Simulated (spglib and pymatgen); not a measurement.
Simulated powder pattern, Fe Kα, λ = 1.93735 Å (kinematic, ideal powder, no thermal factors, no anomalous dispersion; the 14 strongest lines at most, above 1 %, up to 2θ = 90°):

```tsv
2θ (°)	I/Imax (%)
12.91	39
22.12	40
27.26	24
27.88	31
28.68	36
29.36	100
29.70	63
29.80	36
30.48	48
31.50	54
31.82	36
36.78	33
41.23	26
42.04	23
```

Question: To which candidate does the pattern belong?
A) CsCr(SO4)2, P321 (No. 150), a = b = 5.1210 Å, c = 8.8924 Å, α = β = 90.00°, γ = 120.00°
B) CsHS2O7, P-1 (No. 2), a = 5.5248 Å, b = 8.2110 Å, c = 8.8984 Å, α = 94.37°, β = 101.95°, γ = 105.79°
C) CsSO2F, Pnma (No. 62), a = 8.2360 Å, b = 6.7815 Å, c = 8.1510 Å, α = β = γ = 90.00°
D) NaH2(SO2)2, C2 (No. 5), a = 15.0866 Å, b = 6.4886 Å, c = 5.4721 Å, α = γ = 90.00°, β = 105.50°

Answer: B, CsHS2O7, P-1 (No. 2), a = 5.5248 Å, b = 8.2110 Å, c = 8.8984 Å, α = 94.37°, β = 101.95°, γ = 105.79°

Other candidates: NaH2(SO2)2, DFT-relaxed, Materials Project mp-1190311; CsSO2F, DFT-relaxed, Materials Project mp-6368; CsCr(SO4)2, DFT-relaxed, Materials Project mp-1213684.

Structure: Materials Project mp-1190463, relaxed with DFT. Analysis: spglib and pymatgen, 0.01 Å.
